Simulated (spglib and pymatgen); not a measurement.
## FeCu2SiS4 in Pmn2₁

```cif
data_Cu4Fe2S8Si2
_chemical_formula_sum 'Fe2 Si2 Cu4 S8'
_space_group_name_H-M_alt 'Pmn21'
_space_group_IT_number 31
_space_group_name_Hall 'P 2ac -2'
_cell_length_a 7.39282
_cell_length_b 6.38679
_cell_length_c 6.13013
_cell_angle_alpha 90.000
_cell_angle_beta 90.000
_cell_angle_gamma 90.000
loop_
_atom_site_label
_atom_site_type_symbol
_atom_site_symmetry_multiplicity
_atom_site_Wyckoff_symbol
_atom_site_fract_x
_atom_site_fract_y
_atom_site_fract_z
_atom_site_occupancy
Fe1 Fe 2 a 0.50000 0.15493 0.00202 1
Si1 Si 2 a 0.00000 0.17184 0.00097 1
Cu1 Cu 4 b 0.25253 0.32583 0.49176 1
S1 S 2 a 0.00000 0.17529 0.64656 1
S2 S 2 a 0.00000 0.85428 0.12284 1
S3 S 4 b 0.24051 0.33194 0.11704 1
```

**Question.** Do the factor-group analysis of the Γ-point phonons.

**Answer.** Point group mm2, 16 atoms in the primitive cell, 48 modes. Γ = 14A1 + 10A2 + 10B1 + 14B2. Acoustic: A1 + B1 + B2. IR active: 13A1 + 9B1 + 13B2. Raman active: 13A1 + 10A2 + 9B1 + 13B2. Silent: none. (Labels as in phonopy's character tables, standard setting.)

The structure is the DFT-relaxed one (GGA, GGA+U or r2SCAN) of Materials Project entry mp-1188558. By spglib and pymatgen, symprec 0.01 Å.
